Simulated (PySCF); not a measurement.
Gas-phase reaction: GaI₃ + 2 GaF₃ → 3 GaI + 3 F₂

Computed with PySCF and rigid-rotor harmonic-oscillator thermochemistry at 1 bar. † marks an energy on the PBE0/def2-TZVP geometry and frequencies; other levels use their own. CCSD(T) freezes the core. All species are closed-shell singlets. B3LYP is the form with VWN-RPA correlation. I: scalar-relativistic def2 core potential, no spin-orbit coupling. Ga: all electrons, no relativistic terms. CCSD(T) isn't extrapolated to the basis-set limit; its ΔH°(298 K) is 2041.9 kJ in def2-SVP and 2077.2 kJ in def2-TZVPP. The harmonic model lacks anharmonicity and excited electronic states, which grow with temperature; levels with a mode under 35 cm⁻¹ are left out. Soft modes under 120 cm⁻¹ make the harmonic entropy rough for GaI₃.

ΔH° and ΔS° at 298 K: B3LYP/def2-TZVP† 1917 kJ, 415 J/K; CCSD(T)/def2-TZVPP† 2077 kJ, 415 J/K; M06-2X/def2-TZVP† 2123 kJ, 415 J/K; PBE/def2-SVP 1870 kJ, 411 J/K; PBE0/def2-SVP† 1981 kJ, 415 J/K; ωB97M-V/def2-TZVP† 2003 kJ, 415 J/K.

Q: With the heat capacities included, give log10 K (1 bar) at 500, 1000, 1200, 1600, 1800 K from B3LYP/def2-TZVP†, CCSD(T)/def2-TZVPP†, M06-2X/def2-TZVP†, PBE/def2-SVP, PBE0/def2-SVP†, ωB97M-V/def2-TZVP†.

A: 
| T (K) | B3LYP/def2-TZVP† | CCSD(T)/def2-TZVPP† | M06-2X/def2-TZVP† | PBE/def2-SVP | PBE0/def2-SVP† | ωB97M-V/def2-TZVP† |
|---|---|---|---|---|---|---|
| 500 | -178.7 | -195.4 | -200.2 | -174.0 | -185.4 | -187.7 |
| 1000 | -79.0 | -87.4 | -89.8 | -76.7 | -82.4 | -83.5 |
| 1200 | -62.5 | -69.4 | -71.4 | -60.6 | -65.3 | -66.2 |
| 1600 | -41.9 | -47.1 | -48.6 | -40.5 | -44.0 | -44.7 |
| 1800 | -35.0 | -39.7 | -41.0 | -33.8 | -36.9 | -37.6 |
